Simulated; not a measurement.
# Bands, cutoff and cost in G0W0 for BMoPSeS (heterobilayer)

Wanted: a G0W0 gap for BMoPSeS (heterobilayer) that is converged in bands and cutoff, or an estimate of the limit.

Program: an electronic-structure code. Level of theory: G0W0 on PBE, plane waves, PAW; PAW set soft_1. Results are calculated unless marked as measured.

**1. Starting point**

The cell holds 5 atoms: 1 Mo, 1 S, 1 Se, 1 B and 1 P. Cell: a = 3.208 Å, b = 3.208 Å, c = 36.800 Å, α = 90.0°, β = 90.0°, γ = 120.0°. Regions: layer 1 (MoSSe), 3 atoms (1 Mo, 1 S and 1 Se); layer 2 (BP-hc), 2 atoms (1 B and 1 P). Vacuum lies along c.

Coordinates:

```cif
data_structure
_symmetry_space_group_name_H-M 'P 1'
_symmetry_Int_Tables_number 1
_cell_length_a 3.2078
_cell_length_b 3.2078
_cell_length_c 36.8000
_cell_angle_alpha 90.000
_cell_angle_beta 90.000
_cell_angle_gamma 120.000
_cell_volume 327.95
loop_
_atom_site_label
_atom_site_type_symbol
_atom_site_fract_x
_atom_site_fract_y
_atom_site_fract_z
_atom_site_occupancy
Mo1 Mo 0.33333 0.66667 0.45406 1
S2 S 0.66667 0.33333 0.49577 1
Se3 Se 0.66667 0.33333 0.40752 1
B4 B 0.00000 0.00000 0.59248 1
P5 P 0.66667 0.33333 0.59227 1
```

The structure was relaxed with PBE-D3(BJ). The runs that relaxed it are not among those shown. The Coulomb interaction is cut off across the vacuum.

**2. 195 empty bands, screening to 41 eV**

Now the one-shot GW correction: screening in the RPA, then the self-energy of the levels asked for. This step takes PAW set soft_1 files.

input.yaml reads:

```yaml
crystal:
  lattice:
    - [3.2078460063, 0.0, 0.0]
    - [-1.6039230032, 2.7780761329, 0.0]
    - [0.0, 0.0, 36.8]
  atoms:
    - { symbol: Mo, position: [0.3333333333, 0.6666666667, 0.4540608422] }
    - { symbol: S, position: [0.6666666667, 0.3333333333, 0.4957688725] }
    - { symbol: Se, position: [0.6666666667, 0.3333333333, 0.4075243286] }
    - { symbol: B, position: [0.0, 0.0, 0.5924756714] }
    - { symbol: P, position: [0.6666666667, 0.3333333333, 0.5922678335] }
  periodic: [true, true, false]
kpoints:
  mp_grid: { grid: [6, 6, 1] }
hamiltonian:
  xc: pbe
  pseudopotentials: { kind: paw, paw: { folder: soft_1 } }
scf:
  occupations: { method: fixed }
gw:
  n_empty_bands: 195
  ecut_chi: 41
  qp_bands: [v2, c2]
  qp_kpoints: band_edges
  screening: { model: contour_deformation }
```

Launch:

```
> dft run input.yaml --threads 4 --pin off --max-ram 17510MiB --backend cpu --events-out ev --progress --plain --runs-dir out
```

Numbers of over 12 decimals in the logs are rounded to 6 here.

Log:

```text
Engine: dft, aarch64-unknown-linux-gnu
Pseudopotentials: kind: paw
Pseudopotential: Mo, paw, valence charge 14, recommended cutoff 420 eV (normal), soft_1/Mo.paw
Pseudopotential: S, paw, valence charge 6, recommended cutoff 420 eV (normal), soft_1/S.paw
Pseudopotential: Se, paw, valence charge 16, recommended cutoff 420 eV (normal), soft_1/Se.paw
Pseudopotential: B, paw, valence charge 3, recommended cutoff 420 eV (normal), soft_1/B.paw
Pseudopotential: P, paw, valence charge 5, recommended cutoff 420 eV (normal), soft_1/P.paw
Functional definition: PBE
  parameter kappa = 0.804
  parameter beta = 0.066725
  exchange = pbe_x(kappa = kappa, mu = beta*pi^2/3)
  correlation = pbe_c(beta = beta)
Crystal: 5 atoms, lattice volume = 327.948 Å³
Basis set: ecut = 420 eV, 6507 PW (Γ)
Bands: 27, of which v1, the nominal top of the filled ones, is band 22 counted from 1 (21 counted from 0)
Symmetry: 6 space group operations
Space group: P3m1 (ITA 156), of the structure as read, at distance tolerance 6.9e-5 Å
k-points: 7 of 36 (time reversal used)
Non-local potential: Mo, projectors of the file, l = 0: 3, l = 1: 2, l = 2: 2, l = 3: 1
Non-local potential: S, projectors of the file, l = 0: 2, l = 1: 2, l = 2: 1
Non-local potential: Se, projectors of the file, l = 0: 2, l = 1: 2, l = 2: 3, l = 3: 1
Non-local potential: B, projectors of the file, l = 0: 2, l = 1: 2, l = 2: 1
Non-local potential: P, projectors of the file, l = 0: 2, l = 1: 2, l = 2: 1
PAW form: soft (Blöchl's): semilocal exchange-correlation on the pseudo side does not see the compensation charge
PAW one-centre angular grid: Mo, 590 points (default); XC on 64 Gauss nodes
PAW one-centre angular grid: S, 110 points (default); XC on 64 Gauss nodes
PAW one-centre angular grid: Se, 590 points (default); XC on 64 Gauss nodes
PAW one-centre angular grid: B, 110 points (default); XC on 64 Gauss nodes
PAW one-centre angular grid: P, 110 points (default); XC on 64 Gauss nodes
Initial wavefunctions: pseudopotential atomic-orbital guess
Functional: x = pbe(κ = 0.804, μ = 0.219515), c = pbe(β = 0.066725)
SCF iter   1: F=—  HF=-12243.253682 eV  |F-HF|=—  |Δ(HF+E_count)|=         —  Δρ=4.19e-2  dr2=9.82e0  ethr=3.10e-3  ⟨swp⟩=7.7  Hψ=1126  notcnv=0  defer=18
preconditioner: auto → Resta (q_TF=auto, 1.952 Å⁻¹)  ε∞=2.4  [insulator: Δε(μ)=0.192 eV  Ē_g=8.849 eV  n_scr=22 (ndim 8)  ℏωp=10.5 eV  f_vac=0.699  ε∞_Penn≈2.4  vacuum switching on, ρ_ref=5.7e-3 e/Å³]
SCF iter   2: F=—  HF=-12243.581952 eV  |F-HF|=—  |Δ(HF+E_count)|=   3.28e-1  Δρ=4.52e-2  dr2=7.72e1  ethr=3.10e-3  ⟨swp⟩=5.3  Hψ=598  notcnv=0  defer=20  recentre
SCF iter   3: F=—  HF=-12242.183746 eV  |F-HF|=—  |Δ(HF+E_count)|=    1.40e0  Δρ=2.64e-2  dr2=7.02e0  ethr=3.10e-3  ⟨swp⟩=5.7  Hψ=650  notcnv=0  defer=21
SCF iter   4: F=—  HF=-12241.351270 eV  |F-HF|=—  |Δ(HF+E_count)|=   8.32e-1  Δρ=1.16e-2  dr2=1.85e0  ethr=3.10e-3  ⟨swp⟩=4.0  Hψ=418  notcnv=0  defer=18
SCF iter   5: F=—  HF=-12241.201141 eV  |F-HF|=—  |Δ(HF+E_count)|=   1.50e-1  Δρ=6.06e-3  dr2=2.36e-1  ethr=3.10e-3  ⟨swp⟩=2.1  Hψ=284  notcnv=0  defer=18
SCF iter   6: F=—  HF=-12241.168631 eV  |F-HF|=—  |Δ(HF+E_count)|=   3.25e-2  Δρ=2.65e-3  dr2=3.55e-2  ethr=5.36e-4  ⟨swp⟩=3.3  Hψ=393  notcnv=0  defer=20
SCF iter   7: F=—  HF=-12241.161273 eV  |F-HF|=—  |Δ(HF+E_count)|=   7.36e-3  Δρ=1.15e-3  dr2=6.38e-3  ethr=8.08e-5  ⟨swp⟩=3.0  Hψ=386  notcnv=0  defer=21
SCF iter   8: F=—  HF=-12241.160582 eV  |F-HF|=—  |Δ(HF+E_count)|=   6.92e-4  Δρ=5.67e-4  dr2=4.27e-3  ethr=1.45e-5  ⟨swp⟩=3.9  Hψ=451  notcnv=0  defer=21
SCF iter   9: F=—  HF=-12241.159851 eV  |F-HF|=—  |Δ(HF+E_count)|=   7.30e-4  Δρ=2.63e-4  dr2=1.01e-3  ethr=9.71e-6  ⟨swp⟩=3.3  Hψ=299  notcnv=0  defer=21
SCF iter  10: F=—  HF=-12241.159726 eV  |F-HF|=—  |Δ(HF+E_count)|=   1.26e-4  Δρ=7.59e-5  dr2=1.63e-4  ethr=2.30e-6  ⟨swp⟩=3.4  Hψ=379  notcnv=0  defer=21
SCF iter  11: F=—  HF=-12241.159688 eV  |F-HF|=—  |Δ(HF+E_count)|=   3.80e-5  Δρ=6.06e-5  dr2=7.34e-5  ethr=3.70e-7  ⟨swp⟩=2.9  Hψ=289  notcnv=0  defer=21
SCF iter  12: F=—  HF=-12241.159688 eV  |F-HF|=—  |Δ(HF+E_count)|=   4.21e-7  Δρ=4.07e-5  dr2=9.56e-5  ethr=1.67e-7  ⟨swp⟩=3.0  Hψ=289  notcnv=0  defer=21
SCF iter  13: F=—  HF=-12241.159677 eV  |F-HF|=—  |Δ(HF+E_count)|=   1.12e-5  Δρ=1.38e-5  dr2=8.32e-6  ethr=1.67e-7  ⟨swp⟩=2.3  Hψ=227  notcnv=0  defer=21
SCF iter  14: F=—  HF=-12241.159676 eV  |F-HF|=—  |Δ(HF+E_count)|=   5.65e-7  Δρ=5.19e-6  dr2=1.92e-7  ethr=1.89e-8  ⟨swp⟩=3.0  Hψ=305  notcnv=0  defer=21
SCF iter  15: F=-12241.159676 eV  HF=-12241.159676 eV  |F-HF|=3.38e-9  |Δ(HF+E_count)|=   5.17e-8  Δρ=1.98e-6  dr2=2.41e-8  ethr=2.27e-10  ⟨swp⟩=19.3  Hψ=1121  notcnv=0
SCF 1 converged in 15 iterations: F = -12241.159676 eV  dr2 = 2.41e-8
  greatest PAW one-centre occupation: 1.000 electrons in one spin orbital (limit 2), on the Se atom at site 2 (counted from 0), in its partial waves of l = 2
NSCF: frozen V_eff on 7 k-points
G₀W₀ screening: q 1/7
[... further progress lines ...]
SCF converged after 15 iterations
Free energy (F): -12241.159676 eV
Harris-Foulkes:  -12241.159676 eV  (|F-HF|=3.38e-9)
Internal energy: -12241.159676 eV  (E = F + TS)
E sigma→0 (E₀):  -12241.159676 eV
Fermi energy:    -4.817063 eV
--- Per-component energies (eV) ---
  E_band       = -1180.790910
  E_kinetic    = 757.759205
  E_local      = -131819.752864  (includes V_loc(G=0)·N_el)
  E_nonlocal   = -130.851523
  E_hartree    = 65435.981955
  E_xc         = -456.164287
  E_vxc        = -492.597492  (∫ρ·V_xc dr)
  E_paw        = -6586.611131  (= ΣΔE_a)
  E_vpaw       = -367.304234  (= ΣTr[D̂ρ^β])
  E_aug_tail   = -0.000316  (compensation charges beyond the density's cutoff)
  E_ewald      = 60558.479286
  E_smearing   = -0.000000  (= −TS)
  E_closure    = 0.000000  (closes the sum)
  Σ components = -12241.159676   (vs F -12241.159676, Δ=0.00e0)
--- Band table (eV; the first three rows and the last of 7) ---
  k-point 0: bands = [... 18 lower, -6.6509, -6.5153, -6.5153, -5.5869, -2.6333, -2.6333, -2.2868, -2.2868, ... 1 higher]
  k-point 1: bands = [... 18 lower, -7.1936, -7.0155, -6.6729, -5.8051, -3.3789, -2.8868, -2.8055, -2.0524, ... 1 higher]
  k-point 2: bands = [... 18 lower, -7.5541, -7.0437, -6.5369, -6.3971, -3.4348, -3.3142, -2.2180, -1.6811, ... 1 higher]
  k-point 6: bands = [... 18 lower, -8.5101, -7.7694, -5.5305, -4.8171, -4.0296, -3.8250, -2.6951, -2.1042, ... 1 higher]
--- G₀W₀: contour deformation, 7 samples at zero and on the imaginary axis and 2 off it, 36 q-points, 195 empty bands' worth ---
  eigenvalues of the whole cell's RPA ε∞ on this k-mesh (on a slab, of 1 + 4πα/V) = 1.2167, 8.5411, 8.5411; static W/v taken at q = 0 is 0.298672
  gw.qp_kpoints: band_edges: 7 of 7 stored k-points solved, in 1 pass; an edge of the gap read off the rows below is read off those points alone
  `?` marks the rows in doubt; gw_qp.tsv's column doubts and the gw_qp event give each row's grounds
    ik  band        ε_KS         Σx   Σc(E_QP)       V_xc       Z   E_QP_lin       E_QP  E_QP is
     0    21     -6.5153   -17.7776     2.6472   -15.1641  0.6661    -6.4817    -6.4815  root
     0    22     -5.5869   -18.5252     1.3056   -17.5625  0.6776    -5.2520    -5.2440  root
     0    23     -2.6333   -13.8369    -3.9395   -18.4997  0.6766    -1.7660    -1.9100  root ?
     0    24     -2.6333   -13.8369    -3.9395   -18.4997  0.6766    -1.7660    -1.9100  root ?
     1    21     -6.6729   -17.9949     2.2518   -15.8215  0.6998    -6.5942    -6.5945  root
     1    22     -5.8051   -18.9762     1.5412   -17.7866  0.6755    -5.4620    -5.4535  root
     1    23     -3.3789   -13.2958    -3.6277   -17.5783  0.6839    -2.6323    -2.7240  root ?
     1    24     -2.8868   -13.8150    -4.1053   -18.6411  0.6812    -2.0258    -2.1660  root ?
     2    21     -6.5369   -19.2746     2.1539   -17.3701  0.6791    -6.2923    -6.2875  root
     2    22     -6.3971   -18.2469     1.7897   -16.7110  0.6687    -6.1485    -6.1433  root
     2    23     -3.4348   -14.0442    -3.9194   -18.6583  0.6762    -2.6228    -2.7402  root ?
     2    24     -3.3142   -15.3766    -3.3848   -20.0550  0.6714    -2.3993    -2.0207  root ?
     3    21     -6.1935   -18.4949     2.1660   -16.5011  0.6870    -6.0237    -6.0213  root
     3    22     -5.6884   -14.9822     1.4563   -13.5566  0.6628    -5.6578    -5.6576  root
     3    23     -3.4600    -7.4224    -3.2880   -11.1595  0.6749    -2.9755    -3.0110  root
     3    24     -3.3110   -16.6516    -3.7910   -21.8102  0.6642    -2.2721    -1.9434  root ?
     4    21     -6.6896   -18.6060     2.2890   -16.4643  0.6771    -6.5444    -6.5422  root
     4    22     -6.1084   -19.2584     1.8248   -17.7610  0.6741    -5.7888    -5.7810  root
     4    23     -3.8133   -13.5363    -3.5193   -17.7094  0.6849    -3.0700    -3.1595  root ?
     4    24     -3.1478   -14.7961    -3.5828   -19.6642  0.6682    -2.2527    -1.8626  root ?
     5    21     -6.0956   -15.4085     1.5042   -13.9679  0.6522    -6.0324    -6.0319  root
     5    22     -5.8409   -17.4672     1.3561   -16.3652  0.6716    -5.5914    -5.5867  root
     5    23     -3.4380   -15.0529    -3.2888   -19.6043  0.6730    -2.5723    -2.1753  root ?
     5    24     -2.8823    -9.0898    -3.6804   -13.3220  0.6592    -2.2647    -2.3306  root
     6    21     -5.5305   -19.0649     0.9116   -18.6093  0.6772    -5.0875    -5.0745  root
     6    22     -4.8171   -13.9160     0.8296   -13.1032  0.6699    -4.8003    -4.8002  root
     6    23     -4.0296    -7.6928    -3.0161   -11.1925  0.6720    -3.5016    -3.5460  root
     6    24     -3.8250   -16.0291    -3.1394   -20.4827  0.6740    -2.8906    -2.5109  root ?
```

Wall time 66 s (4 threads of Arm Neoverse V1, shared host); peak memory 1.9 GiB; 4.1 min of CPU time.

This step gave:

```
bands summed                                 : 217
plane waves in the screening matrix          : 201
q-points in the mesh                         : 36
G0W0 gap on the mesh                         : 1.254 eV
k of the valence top                         : 0.3333, 0.3333, 0
k of the conduction bottom                   : 0.3333, 0.3333, 0
starting gap on the mesh                     : 0.7874 eV
Z at the valence top                         : 0.6699
Z at the conduction bottom                   : 0.6720
least direct G0W0 gap on the computed points : 1.254 eV
```

The gap on the mesh goes from 0.79 eV to 1.25 eV, a correction of +0.47 eV. Between the two edge states, bare exchange in place of the xc potential would open the gap by 4.31 eV, and correlation takes back 3.85 eV.

**3. 483 empty bands, screening to 75 eV**

Bands and screening cutoff are moved together, since each hides the error of the other.

Edit input.yaml of step 2 so:

```diff
@@ -19,5 +19,6 @@
   occupations: { method: fixed }
+  convergence: { dr2_threshold: 1.0e-10 }
 gw:
-  n_empty_bands: 195
-  ecut_chi: 41
+  n_empty_bands: 483
+  ecut_chi: 75.0
   qp_bands: [v2, c2]
```

Log:

```text
[...]
Crystal: 5 atoms, lattice volume = 327.948 Å³
Basis set: ecut = 420 eV, 6507 PW (Γ)
Bands: 27, of which v1, the nominal top of the filled ones, is band 22 counted from 1 (21 counted from 0)
Symmetry: 6 space group operations
[...]
k-points: 7 of 36 (time reversal used)
[...]
SCF iter   1: F=—  HF=-12243.253682 eV  |F-HF|=—  |Δ(HF+E_count)|=         —  Δρ=4.19e-2  dr2=9.82e0  ethr=3.10e-3  ⟨swp⟩=7.7  Hψ=1126  notcnv=0  defer=18
[...]
SCF iter  18: F=-12241.159676 eV  HF=-12241.159676 eV  |F-HF|=4.37e-11  |Δ(HF+E_count)|=  1.82e-12  Δρ=8.92e-8  dr2=6.84e-11  ethr=1.00e-12  ⟨swp⟩=18.0  Hψ=1197  notcnv=0
SCF 1 converged in 18 iterations: F = -12241.159676 eV  dr2 = 6.84e-11
[...]
NSCF: frozen V_eff on 7 k-points
G₀W₀ screening: q 1/7
[... further progress lines ...]
SCF converged after 18 iterations
Free energy (F): -12241.159676 eV
[...]
Internal energy: -12241.159676 eV  (E = F + TS)
E sigma→0 (E₀):  -12241.159676 eV
Fermi energy:    -4.817102 eV
[...]
--- Band table (eV; the first three rows and the last of 7) ---
  k-point 0: bands = [... 18 lower, -6.6510, -6.5153, -6.5153, -5.5870, -2.6334, -2.6334, -2.2869, -2.2869, ... 1 higher]
  k-point 1: bands = [... 18 lower, -7.1936, -7.0156, -6.6730, -5.8052, -3.3790, -2.8869, -2.8056, -2.0525, ... 1 higher]
  k-point 2: bands = [... 18 lower, -7.5542, -7.0437, -6.5370, -6.3971, -3.4349, -3.3143, -2.2181, -1.6811, ... 1 higher]
  k-point 6: bands = [... 18 lower, -8.5102, -7.7695, -5.5306, -4.8171, -4.0296, -3.8251, -2.6952, -2.1042, ... 1 higher]
[...]
0    21     -6.5153   -17.7776     2.3148   -15.1641  0.6612    -6.8268    -6.8139  root
     0    22     -5.5870   -18.5252     1.0151   -17.5625  0.6712    -5.5348    -5.5346  root
     0    23     -2.6334   -13.8370    -4.1636   -18.4997  0.6691    -2.0959    -2.1342  root
     0    24     -2.6334   -13.8370    -4.1636   -18.4997  0.6691    -2.0959    -2.1342  root
     1    21     -6.6730   -17.9949     1.9797   -15.8215  0.6943    -6.8779    -6.8668  root
     1    22     -5.8052   -18.9762     1.2449   -17.7866  0.6686    -5.7502    -5.7499  root
     1    23     -3.3790   -13.2958    -3.8558   -17.5783  0.6778    -2.9276    -2.9523  root
     1    24     -2.8869   -13.8150    -4.3124   -18.6411  0.6747    -2.3326    -2.3732  root
[...]
6    21     -5.5306   -19.0648     0.6071   -18.6093  0.6710    -5.3808    -5.3790  root
     6    22     -4.8171   -13.9160     0.5866   -13.1032  0.6630    -5.0496    -5.0433  root
     6    23     -4.0296    -7.6927    -3.2381   -11.1926  0.6665    -3.7590    -3.7679  root
     6    24     -3.8251   -16.0291    -3.9072   -20.4827  0.6667    -3.2306    -3.2787  root
```

Elapsed: 6 min, on 4 threads; peak memory 5.1 GiB.

This step gave:

| Property | Result |
| --- | --- |
| bands summed | 505 |
| plane waves in the screening matrix | 471 |
| q-points in the mesh | 36 |
| G0W0 gap on the mesh | 1.275 eV |
| k of the valence top | 0.3333, 0.3333, 0 |
| k of the conduction bottom | 0.3333, 0.3333, 0 |
| starting gap on the mesh | 0.7875 eV |
| Z at the valence top | 0.6630 |
| Z at the conduction bottom | 0.6665 |
| least direct G0W0 gap on the computed points | 1.275 eV |

Against the run with 6×6×1 mesh, 195 empty bands, screening to 41 eV, PAW set soft_1 files, the gap moves by +0.02 eV.

**4. The runs together**

Times are wall times on 4 threads of Arm Neoverse V1, shared host, good to a factor of about two.

```
 mesh           files            frequency  bands summed  cutoff (eV)  start (eV)  G0W0 (eV)   time  host memory (GiB)
6×6×1  PAW set soft_1  contour deformation           217           41       0.787      1.254   66 s                1.9
6×6×1  PAW set soft_1  contour deformation           505           75       0.787      1.275  6 min                5.1
```

How the two edges are built up, in eV (the quasiparticle level is the starting level plus Σx plus Σc less Vxc):

```
      run               edge  start      Σx     Σc     Vxc     Z     QP
217 bands        valence top  -4.82  -13.92   0.83  -13.10  0.67  -4.80
217 bands  conduction bottom  -4.03   -7.69  -3.02  -11.19  0.67  -3.55
505 bands        valence top  -4.82  -13.92   0.59  -13.10  0.66  -5.04
505 bands  conduction bottom  -4.03   -7.69  -3.24  -11.19  0.67  -3.77
```

**5. Summary of results**

| Property | Result |
| --- | --- |
| 217 bands, 41 eV | 1.254 eV |
| 505 bands, 75 eV | 1.275 eV |
| estimated limit in bands and cutoff | 1.29 eV |
| mesh and start | 6×6×1, PBE |

**Reading.** A line in one over the bands through the two rungs gives 1.29 eV, +0.02 eV from the top rung; with two points alone it is an unchecked estimate. The rungs stand 0.04 eV (217 bands) and 0.02 eV (505 bands) from it. From 217 to 505 bands the gap moves by +0.02 eV while the time grows 5.5-fold. Σc changes by −0.24 eV at the valence top and −0.22 eV at the conduction bottom, so the levels themselves move more than the gap between them. The mesh in the plane is coarse for a sheet; gap and any exciton binding can still move on denser ones. The many-body steps are scalar-relativistic: spin-orbit coupling is not in them.

[Paths, hosts, dates, memory and timing lines, banners, echoed tables and standing remarks are left out of the program output.]

[Logs are printed without paths, hosts, clocks, repeated set-up lines and the standing remarks that a program may print on its own settings, such as how far it seeks lower states.]

[Runs of the session that timed out or met a known fault of the program may be left out.]

[Cells called generated may have been cut or substituted from an entry of the Crystallography Open Database or the Materials Project.]

[Hosts, paths, dates, database ids (printed as entryN), source tags and the programs' standing remarks are cut or masked in the printed files.]
